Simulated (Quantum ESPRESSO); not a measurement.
Field gradients of BaO from the PAW reconstruction of the field gradient on a scalar-relativistic PBE ground state (a modified build of Quantum ESPRESSO, JTH datasets). The input of pw.x:

```
&CONTROL
  calculation = 'scf'
  prefix = 'x'
  pseudo_dir = './pseudo'
  outdir = './out'
  tprnfor = .true.
/
&SYSTEM
  ibrav = 0
  nat = 4
  ntyp = 2
  ecutwfc = 45
  ecutrho = 180
  occupations = 'fixed'
  nbnd = 20
/
&ELECTRONS
  conv_thr = 1e-11
/
ATOMIC_SPECIES
Ba 137.327 Ba.GGA_PBE-JTH.UPF
O 15.999 O.GGA_PBE-JTH.UPF
CELL_PARAMETERS angstrom
    3.837723329444     0.000000000000     0.000000000000
   -1.918861664722     3.323565895995     0.000000000000
    0.000000000000     0.000000000000     6.587658000000
ATOMIC_POSITIONS crystal
Ba     0.333333000000     0.666667000000     0.250000000000
Ba     0.666666333333     0.333333666667     0.750000000000
O     -0.000000333333     0.000000333333     0.500000000000
O     -0.000000333333     0.000000333333     0.000000000000
K_POINTS automatic
7 7 4 0 0 0
```
The cell was made here from a computed Materials Project entry: strained by -1 % along the unique axis and by +0.5 % across it, atoms relaxed (PBE without dispersion, pw.x of Quantum ESPRESSO, symmetry kept). The parent is BaO in P6₃/mmc; whether this form has been observed was not checked. Stability against distortions was not tested.

Vzz is the sum of three terms, each taken along its main axis: the smooth valence density, the ions (nucleus and frozen core) with the augmentation charges of all other spheres, and the all-electron minus smooth density in the atom's own sphere. The split hangs on the datasets.  Cores are frozen. Against all-electron runs on small test molecules, this scheme's |Vzz| missed by −2 to +6 % on O. Ba had no test against all-electron runs. Spin–orbit coupling is left out, a limit on Ba.

```csv
site,smooth valence density,ions and other spheres,own sphere,Vzz (a.u.)
"Ba (atoms 1, 2)",-0.011,-0.003,…,…
"O (atoms 3, 4)",-0.049,0.044,…,…
```

What belongs in the gaps?


- Ba (atoms 1, 2), own sphere: -1.051
- Ba (atoms 1, 2), Vzz (a.u.): -1.065
- O (atoms 3, 4), own sphere: -0.022
- O (atoms 3, 4), Vzz (a.u.): -0.027
